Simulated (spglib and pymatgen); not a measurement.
Space group Pnma (No. 62); a = 5.620 Å, b = 7.703 Å, c = 5.373 Å, α = β = γ = 90.00°

```
atom  site  symmetry       x       y       z
----  ----  --------  ------  ------  ------
Gd      4c       .m.  0.0631  0.2500  0.9831
Ga      4b        -1  0.0000  0.0000  0.5000
O       8d         1  0.1990  0.5529  0.1987
O       4c       .m.  0.4677  0.2500  0.1020
```

Q: List the spots of the zero-order Laue zone for the beam along [101].

A: one of each Friedel pair, out to 0.65 1/Å (kinematic intensities, thin crystal, no double diffraction; above 0.5 % of the strongest):

```
hkl      g (1/Å)  d (Å)  I (%)
-------  -------  -----  -----
1 0 -1     0.257  3.884    7.3
020        0.260  3.852     12
1 1 -1     0.288  3.468     11
1 -1 -1    0.288  3.468     11
1 2 -1     0.366  2.735     83
1 -2 -1    0.366  2.735     83
1 3 -1     0.467  2.142    9.8
1 -3 -1    0.467  2.142    9.8
2 0 -2     0.515  1.942     71
040        0.519  1.926    100
2 1 -2     0.531  1.883     15
2 -1 -2    0.531  1.883     15
1 4 -1     0.580  1.725    1.3
1 -4 -1    0.580  1.725    1.3
2 3 -2     0.646  1.549    4.8
2 -3 -2    0.646  1.549    4.8
```

Coordinates from mp-18656 of the Materials Project (computed, not measured). Worked out with spglib and pymatgen to 0.01 Å.
